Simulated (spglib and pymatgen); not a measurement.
```cif
data_Dy4O16V4
_chemical_formula_sum 'Dy4 V4 O16'
_space_group_name_H-M_alt 'I41/amd :1'
_space_group_IT_number 141
_space_group_name_Hall 'I 4bw 2bw -1bw'
_cell_length_a 7.12569
_cell_length_b 7.12569
_cell_length_c 6.28748
_cell_angle_alpha 90.000
_cell_angle_beta 90.000
_cell_angle_gamma 90.000
loop_
_atom_site_label
_atom_site_type_symbol
_atom_site_symmetry_multiplicity
_atom_site_Wyckoff_symbol
_atom_site_fract_x
_atom_site_fract_y
_atom_site_fract_z
_atom_site_occupancy
Dy1 Dy 4 a 0.00000 0.00000 0.00000 1
V1 V 4 b 0.00000 0.00000 0.50000 1
O1 O 16 h 0.31523 0.00000 0.07519 1
```

### Question
Which lines does a powder of this crystal give with Cu Kα radiation (λ = 1.54184 Å)?

### Answer
Simulated powder pattern, Cu Kα, λ = 1.54184 Å (kinematic, ideal powder, no thermal factors, no anomalous dispersion; the 30 strongest lines at most, above 1 %, up to 2θ = 90°):

```
2θ (°)  I/Imax (%)          hkl
------  ----------  -----------
18.82           42        (101)
24.99          100        (200)
31.47           15        (211)
33.60           72        (112)
35.64           22        (220)
38.18          2.6        (202)
40.60           16        (301)
45.09           10        (103)
48.27           14        (321)
49.79           60        (312)
51.29           16        (400)
52.24          5.6        (213)
55.11          4.6        (411)
57.87           14        (420)
58.74          3.5        (004)
58.75          3.0        (303)
62.72           17        (332)
64.83           12        (204)
67.38          6.6  (431)+(501)
70.63           10        (224)
70.64          3.3        (413)
74.27           14        (512)
75.47          3.8        (440)
80.95          4.6        (600)
81.70          5.9        (404)
81.71          3.4  (503)+(433)
82.46          2.8        (215)
85.19           12        (532)
86.35          5.7        (620)
87.09           11        (424)
```

The structure is the DFT-relaxed one (GGA, GGA+U or r2SCAN) of Materials Project entry mp-18784. By spglib and pymatgen, symprec 0.01 Å.
